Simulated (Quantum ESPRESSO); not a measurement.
Quantum ESPRESSO run on CuZn (P1, 2 atoms in the cell): self-consistent single point.

Method: PBE, PSlibrary PAW (PBE) pseudopotentials (plane waves; Quantum ESPRESSO 7.5).

The change in words: atoms moved at random. Reference geometry:
```
CELL_PARAMETERS angstrom
      2.95000     0.00000     0.00000
      0.00000     2.95000     0.00000
      0.00000     0.00000     2.95000
ATOMIC_POSITIONS crystal
  Zn 0.50000 0.50000 0.50000
  Cu 0.00000 0.00000 0.00000
```

Reference input (self-consistent single point, DFT, PBE, plane waves, PSlibrary PAW (PBE) pseudopotentials): ecutwfc = 50 Ry; ecutrho = 300 Ry; occupations = smearing; smearing = gauss; degauss = 0.019992 Ry; potentials = {Zn: Zn.pbe-dn-kjpaw_psl.1.0.0.UPF, Cu: Cu.pbe-dn-kjpaw_psl.1.0.0.UPF}; K_POINTS = automatic 15 15 15 0 0 0; conv_thr = 1e-09 Ry; mixing_beta = 0.4. This run's input differs from it in these lines:

```diff
@@ -25,4 +25,4 @@
 ATOMIC_POSITIONS angstrom
-Zn    1.47500000    1.47500000    1.47500000
-Cu    0.00000000    0.00000000    0.00000000
+Zn    1.47733345    1.50724350    1.49215425
+Cu   -0.00233345   -0.03224350   -0.01715425
 K_POINTS automatic
```

Output, abridged:

```
     Self-consistent Calculation

     iteration #  1     ecut=    50.00 Ry     beta= 0.40

     Threshold (ethr) on eigenvalues was too large:
     Diagonalizing with lowered threshold

     total energy              =    -456.79645703 Ry
     estimated scf accuracy    <       0.07902927 Ry

     iteration #  2     ecut=    50.00 Ry     beta= 0.40

     total energy              =    -456.81665386 Ry
     estimated scf accuracy    <       0.09575792 Ry

     iteration #  3     ecut=    50.00 Ry     beta= 0.40

     total energy              =    -456.82887328 Ry
     estimated scf accuracy    <       0.00106664 Ry

   [... 5 blocks of this kind left out ...]

     iteration #  9     ecut=    50.00 Ry     beta= 0.40

     total energy              =    -456.82911224 Ry
     estimated scf accuracy    <          2.7E-09 Ry

     iteration # 10     ecut=    50.00 Ry     beta= 0.40
     End of self-consistent calculation

     Number of k-points >= 100: set verbosity='high' to print the bands.

     the Fermi energy is    12.5773 ev

!    total energy              =    -456.82911224 Ry
     estimated scf accuracy    <          8.1E-10 Ry
     smearing contrib. (-TS)   =      -0.00131058 Ry
     internal energy E=F+TS    =    -456.82780166 Ry

     convergence has been achieved in  10 iterations

     Forces acting on atoms (cartesian axes, Ry/au):

     atom    1 type  1   force =    -0.00088124   -0.01194984   -0.00644293
     atom    2 type  2   force =     0.00088124    0.01194984    0.00644293

     Total force =     0.019240     Total SCF correction =     0.000002

          total   stress  (Ry/bohr**3)                   (kbar)     P=        1.29
   0.00001552   0.00000231   0.00000125            2.28        0.34        0.18
   0.00000231  -0.00000027   0.00001692            0.34       -0.04        2.49
   0.00000125   0.00001692   0.00001104            0.18        2.49        1.62

   JOB DONE.
```

The run converged in 10 iterations. Against the reference run the free energy goes up by 6.4 meV/atom, the pressure goes from -0.23 to 0.13 GPa and the largest force goes from 0.000 to 0.350 eV/Å.

The starting cell has typed, rounded lattice constants, without a prior relaxation at this level. For this run, on top of that: atoms moved at random. Spin polarisation is off.

Cost on one core of a shared machine: roughly 3 min.
